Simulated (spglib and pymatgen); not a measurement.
Gd₂SCl₄ in C2/c

Space group C2/c (No. 15); a = 15.2105 Å, b = 6.3753 Å, c = 6.9537 Å, α = 90.00°, β = 97.97°, γ = 90.00°

| atom | site | symmetry | x | y | z |
|---|---|---|---|---|---|
| Gd | 8f | 1 | 0.1074 | 0.2061 | 0.0778 |
| S | 4e | 2 | 0.0000 | 0.0651 | 0.7500 |
| Cl | 8f | 1 | 0.0894 | 0.3975 | 0.4233 |
| Cl | 8f | 1 | 0.2805 | 0.4186 | 0.1807 |

Task: Decompose the zone-centre vibrations into irreducible representations and say which are IR or Raman active.

Result: Point group 2/m, 14 atoms in the primitive cell, 42 modes. Γ = 10Ag + 11Bg + 10Au + 11Bu. Acoustic: Au + 2Bu. IR active: 9Au + 9Bu. Raman active: 10Ag + 11Bg. Silent: none. (Labels as in phonopy's character tables, standard setting.)

The structure is the DFT-relaxed one (GGA, GGA+U or r2SCAN) of Materials Project entry mp-865182. (spglib and pymatgen; tolerance 0.01 Å.)
